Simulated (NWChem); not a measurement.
C₂H₄AlCl; SMILES C=[CH][AlH][Cl]

```xyz
8

Al    -0.9338     0.0640     0.0000
H     -2.4398     0.5392     0.0000
Cl     0.5614     1.5586     0.0000
C     -0.3234    -1.7735     0.0000
C      0.9834    -2.0852     0.0000
H     -1.0353    -2.6115     0.0000
H      1.3434    -3.1222     0.0000
H      1.7622    -1.3125     0.0000
```
Atoms are numbered in this order, from 1.

Computed with NWChem. Coordinates come from a PBE0/def2-SVP optimisation. GIAO values for the isolated, static molecule; σ is the absolute isotropic shielding, δ = σ(reference) − σ with the isolated reference molecule computed at the same levels (13C: tetramethylsilane, 1H: tetramethylsilane).

Predict the results for PBE0/pcSseg-1. Quantities: σ Al1 (ppm); δ H2 (ppm); σ Cl3 (ppm); δ C4 (ppm); δ C5 (ppm); δ H6 (ppm); δ H7 (ppm).


```yaml
"σ Al1 (ppm)": 349.5
"δ H2 (ppm)": 5.04
"σ Cl3 (ppm)": 917.4
"δ C4 (ppm)": 145.3
"δ C5 (ppm)": 157.9
"δ H6 (ppm)": 6.43
"δ H7 (ppm)": 6.98
```
